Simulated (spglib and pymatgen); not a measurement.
## Ti3As: one structure

A powder of Ti$_{3}$As is tetragonal.

Simulated powder pattern, Ag Kα, λ = 0.560885 Å (kinematic, ideal powder, no thermal factors, no anomalous dispersion; the 18 strongest lines at most, above 1 %, up to 2θ = 30°):

| 2θ (°) | I/Imax (%) |
|---|---|
| 8.95 | 56 |
| 13.08 | 81 |
| 13.41 | 82 |
| 13.48 | 74 |
| 14.21 | 77 |
| 14.50 | 30 |
| 14.55 | 100 |
| 14.89 | 30 |
| 15.51 | 79 |
| 15.56 | 37 |
| 15.84 | 22 |
| 16.16 | 68 |
| 16.21 | 70 |
| 17.41 | 39 |
| 22.23 | 27 |
| 23.44 | 24 |
| 25.93 | 36 |
| 26.33 | 30 |

### Question
What lattice and cell parameters give these lines?

### Answer
Centring P, a = 10.140 Å, b = 10.140 Å, c = 5.099 Å, α = 90.00°, β = 90.00°, γ = 90.00°. Lines: 8.95° (201), 13.08° (231)+(321), 13.41° (112), 13.48° (330), 14.21° (240)+(420), 14.50° (212)+(122), 14.55° (411)+(141), 14.89° (331), 15.51° (222), 15.56° (421)+(241), 15.84° (302), 16.16° (132)+(312), 16.21° (510)+(150), 17.41° (151)+(511), 22.23° (233)+(323), 23.44° (711)+(551), 25.93° (172)+(552), 26.33° (642)+(462). The structure behind the pattern has space group P4₂/n, origin choice 1 (No. 86); the lines alone need not fix it.

Coordinates from mp-1199934 of the Materials Project (computed, not measured). Worked out with spglib and pymatgen to 0.01 Å.
